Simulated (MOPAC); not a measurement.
Job for MOPAC: PM7 on CHF3 (SMILES FC(F)F), a point of a bond scan (R = 0.872 Å).

```
PM7 1SCF PRECISE CHARGE=0 THREADS=1
CHF3

F      1.11385345 1    -0.58534346 1    -0.10253967 1
C      0.00642121 1     0.02741019 1     0.33826931 1
F     -1.05857462 1    -0.68586080 1    -0.05315646 1
F     -0.06256475 1     1.24010295 1    -0.22812539 1
H      0.02292097 1     0.09784259 1     1.20747610 1
```

Output:

```
*******************************************************************************
 **                                                                           **
 **                              MOPAC v23.2.5                                **
 **                                                                           **
 *******************************************************************************
 ** MOPAC's Digital Object Identifier: https://doi.org/10.5281/zenodo.6511958 **
 **                                                                           **
 ** Please cite the open-source release paper for use of this MOPAC version:  **
 ** J. E. Moussa and J. J. P. Stewart (2026)                                  **
 ** MOPAC: An open-source semiempirical molecular orbital program             **
 ** J. Open Source Softw., 11(119), 8025, https://doi.org/10.21105/joss.08025 **
 *******************************************************************************

                              PM7 CALCULATION RESULTS

 *******************************************************************************
 *  PM7        - The PM7 Hamiltonian to be used
 *
 *
 *
 *                 CHARGE ON SYSTEM = 0
 *
 *
 *
 *  PRECISE    - TIGHTER CRITERIA TO BE USED
 *  1SCF       - DO 1 SCF AND THEN STOP
 *  THREADS=1  - MULTI-THREADING NOT USED
 *  T=         - A TIME OF 172800.0 SECONDS REQUESTED
 *  DUMP=N     - RESTART FILE WRITTEN EVERY 7200.0 SECONDS REQUESTED
 *******************************************************************************
PM7 1SCF PRECISE CHARGE=0 THREADS=1
 CHF3

   ATOM   CHEMICAL          X               Y               Z
  NUMBER   SYMBOL      (ANGSTROMS)     (ANGSTROMS)     (ANGSTROMS)

     1       F          1.11385345  *  -0.58534346  *  -0.10253967  *
     2       C          0.00642121  *   0.02741019  *   0.33826931  *
     3       F         -1.05857462  *  -0.68586080  *  -0.05315646  *
     4       F         -0.06256475  *   1.24010295  *  -0.22812539  *
     5       H          0.02292097  *   0.09784259  *   1.20747610  *



          CARTESIAN COORDINATES

    NO.       ATOM           X           Y           Z

     1         F          1.1139     -0.5853     -0.1025
     2         C          0.0064      0.0274      0.3383
     3         F         -1.0586     -0.6859     -0.0532
     4         F         -0.0626      1.2401     -0.2281
     5         H          0.0229      0.0978      1.2075

 General Reference for PM7:
 "Optimization of Parameters for Semiempirical Methods VI: More Modifications to the
 NDDO Approximations and Re-optimization of Parameters", J. J. P. Stewart, J. Mol. Mod., 1:32, 19 (2013)
 https://link.springer.com/article/10.1007/s00894-012-1667-x

           Empirical Formula: C H F3  =     5 atoms



      MOLECULAR POINT GROUP   :   C3v


      RHF CALCULATION, NO. OF DOUBLY OCCUPIED LEVELS = 13


 -------------------------------------------------------------------------------
 PM7 1SCF PRECISE CHARGE=0 THREADS=1
 CHF3



     1SCF WAS SPECIFIED, SO BFGS WAS NOT USED
     SCF FIELD WAS ACHIEVED


                              PM7 CALCULATION
                                                       MOPAC v23.2.5 Linux




          FINAL HEAT OF FORMATION =       -130.68937 KCAL/MOL =    -546.80432 KJ/MOL


          COSMO AREA              =         79.37 SQUARE ANGSTROMS
          COSMO VOLUME            =         60.80 CUBIC ANGSTROMS

          IONIZATION POTENTIAL    =         14.749531 EV
          HOMO LUMO ENERGIES (EV) =        -14.750  1.507
          NO. OF FILLED LEVELS    =         13
          MOLECULAR WEIGHT        =         70.0141         POINT GROUP:  C3v

          MOLECULAR DIMENSIONS (Angstroms)

            Atom       Atom       Distance
            F     3    F     1     2.17531
            F     4    F     1     1.88388
            H     5    F     1     1.34003


          SCF CALCULATIONS        =          1





   ATOM   CHEMICAL          X               Y               Z
  NUMBER   SYMBOL      (ANGSTROMS)     (ANGSTROMS)     (ANGSTROMS)

     1       F          1.11385345  *  -0.58534346  *  -0.10253967  *
     2       C          0.00642121  *   0.02741019  *   0.33826931  *
     3       F         -1.05857462  *  -0.68586080  *  -0.05315646  *
     4       F         -0.06256475  *   1.24010295  *  -0.22812539  *
     5       H          0.02292097  *   0.09784259  *   1.20747610  *

                             CARTESIAN COORDINATES

   1    F        1.113853450    -0.585343460    -0.102539670
   2    C        0.006421210     0.027410190     0.338269310
   3    F       -1.058574620    -0.685860800    -0.053156460
   4    F       -0.062564750     1.240102950    -0.228125390
   5    H        0.022920970     0.097842590     1.207476100


           Empirical Formula: C H F3  =     5 atoms



      MOLECULAR POINT GROUP   :   C3v


                  EIGENVALUES
 -42.30329 -41.88732 -41.88732 -26.83739 -19.85968 -19.28037 -19.28037 -16.94679
 -16.94679 -16.70680 -15.80290 -15.80290 -14.74953   1.50677   1.97883   1.97883
   4.77604


              NET ATOMIC CHARGES AND DIPOLE CONTRIBUTIONS

  ATOM NO.   TYPE          CHARGE      No. of ELECS.   s-Pop       p-Pop
    1          F          -0.195020        7.1950     1.96937     5.22565
    2          C           0.481805        3.5182     1.11905     2.39914
    3          F          -0.195020        7.1950     1.96937     5.22565
    4          F          -0.195020        7.1950     1.96937     5.22565
    5          H           0.103255        0.8967     0.89674
 DIPOLE           X         Y         Z       TOTAL
 POINT-CHG.     0.033     0.141     1.741     1.747
 HYBRID        -0.004    -0.017    -0.213     0.214
 SUM            0.029     0.124     1.528     1.534


          ATOMIC ORBITAL ELECTRON POPULATIONS

     Atom    s        px        py        pz
    1  F   1.96937   1.48020   1.82253   1.92292
    2  C   1.11905   0.73221   0.73346   0.93348
    3  F   1.96937   1.51865   1.76970   1.93730
    4  F   1.96937   1.96832   1.37973   1.87760
    5  H   0.89674

 **********************
 *                    *
 * JOB ENDED NORMALLY *
 *                    *
 **********************




 == MOPAC DONE ==
```

The run finished.

Cost: very roughly 0.010 core-seconds.
